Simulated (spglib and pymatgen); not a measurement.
Space group P6/mmm (No. 191); a = b = 3.145 Å, c = 3.535 Å, α = β = 90.00°, γ = 120.00°

```json
[
 {"atom": "Sc", "site": "1a", "symmetry": "6/mmm", "x": "0.0000", "y": "0.0000", "z": "0.0000"},
 {"atom": "B", "site": "2d", "symmetry": "-6m2", "x": "0.3333", "y": "0.6667", "z": "0.5000"}
]
```

### Question
Which lines does a powder of this crystal give with Cu Kα radiation (λ = 1.54184 Å)?

### Answer
Simulated powder pattern, Cu Kα, λ = 1.54184 Å (kinematic, ideal powder, no thermal factors, no anomalous dispersion; the 30 strongest lines at most, above 1 %, up to 2θ = 90°):

```csv
2θ (°),I/Imax (%),hkl
25.19,18,(0001)
32.88,50,(1 0 -1 0)
41.87,100,(1 0 -1 1)
51.71,11,(0002)
58.71,21,(1 1 -2 0)
62.65,14,(1 0 -1 2)
64.89,8.0,(1 1 -2 1)
68.95,4.9,(2 0 -2 0)
74.68,15,(2 0 -2 1)
82.01,15,(1 1 -2 2)
```

Structure: Materials Project mp-2252, relaxed with DFT. By spglib and pymatgen, symprec 0.01 Å.
